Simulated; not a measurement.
Input file for the program: R-CAM-B3LYP/def2-TZVPPD on C2H6O (SMILES COC). Files ending in .json are basis or fitting sets from the Basis Set Exchange.

Input for the program:
```yaml
crystal:
  periodic: [false, false, false]
  atoms:
    - {symbol: C, position_ang: [1.67819651, -0.15809934, 4.45457468]}
    - {symbol: O, position_ang: [0.54317179, 0.65467530, 4.24608589]}
    - {symbol: C, position_ang: [-0.55462493, 0.26004902, 5.04054866]}
    - {symbol: H, position_ang: [1.47067885, -1.20454842, 4.19872460]}
    - {symbol: H, position_ang: [2.01506021, -0.11031272, 5.49801137]}
    - {symbol: H, position_ang: [2.46996356, 0.21609880, 3.80746245]}
    - {symbol: H, position_ang: [-0.86334169, -0.76735181, 4.81067894]}
    - {symbol: H, position_ang: [-1.37778943, 0.93724784, 4.81806258]}
    - {symbol: H, position_ang: [-0.31556926, 0.32524795, 6.10972326]}
basis:
  gaussian:
    orbitals: def2-TZVPPD.json
hamiltonian:
  xc: {name: CAM-B3LYP}
scf: {lower_state_search: off}
```

Predict the final total energy.

-155.0182 hartree.

How many basis functions does it have, and what does it roughly cost on one machine?

216 functions; very roughly 6 core-seconds.
